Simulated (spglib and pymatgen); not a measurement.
```cif
data_Al3Cu3Er3
_chemical_formula_sum 'Er3 Al3 Cu3'
_space_group_name_H-M_alt 'P-62m'
_space_group_IT_number 189
_space_group_name_Hall 'P -6 -2'
_cell_length_a 6.93315
_cell_length_b 6.93315
_cell_length_c 3.96786
_cell_angle_alpha 90.000
_cell_angle_beta 90.000
_cell_angle_gamma 120.000
loop_
_atom_site_label
_atom_site_type_symbol
_atom_site_symmetry_multiplicity
_atom_site_Wyckoff_symbol
_atom_site_fract_x
_atom_site_fract_y
_atom_site_fract_z
_atom_site_occupancy
Er1 Er 3 g 0.58510 0.58510 0.50000 1
Al1 Al 3 f 0.23442 0.23442 0.00000 1
Cu1 Cu 2 c 0.33333 0.66667 0.00000 1
Cu2 Cu 1 b 0.00000 0.00000 0.50000 1
```

Task: What layers does a cut along (101) meet, and what is the surface unit cell?

Result: Surface mesh 6.933 Å × 7.988 Å, angle 115.7°, area 49.90 Å². The stacking repeats (up to a lateral shift) every 3.310 Å. Layers (atoms within 0.1 Å grouped), per mesh:

```tsv
layer	height (Å)	atoms	gap to next (Å)
1	0.00	Cu Er	0.55
2	0.55	Cu	0.33
3	0.88	Al	0.49
4	1.37	Er	0.28
5	1.66	Al	0.28
6	1.94	Er	0.49
7	2.43	Al	0.33
8	2.76	Cu	0.55
```

Structure: Materials Project mp-1078592, relaxed with DFT. Analysis: spglib and pymatgen, 0.01 Å.
